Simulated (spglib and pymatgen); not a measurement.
# Mn$_{6}$PtRh in P4/mmm

Space group P4/mmm (No. 123); a = b = 3.855 Å, c = 7.660 Å, α = β = γ = 90.00°

```csv
atom,site,symmetry,x,y,z
Mn,1c,4/mmm,0.5000,0.5000,0.0000
Mn,1d,4/mmm,0.5000,0.5000,0.5000
Mn,4i,2mm.,0.0000,0.5000,0.2530
Rh,1b,4/mmm,0.0000,0.0000,0.5000
Pt,1a,4/mmm,0.0000,0.0000,0.0000
```

**Question.** Decompose the zone-centre vibrations into irreducible representations and say which are IR or Raman active.

**Answer.** Point group 4/mmm, 8 atoms in the primitive cell, 24 modes. Γ = A1g + B1g + 2Eg + 5A2u + B2u + 6Eu. Acoustic: A2u + Eu. IR active: 4A2u + 5Eu. Raman active: A1g + B1g + 2Eg. Silent: B2u. (Labels as in phonopy's character tables, standard setting.)

Coordinates from mp-1221683 of the Materials Project (computed, not measured). By spglib and pymatgen, symprec 0.01 Å.
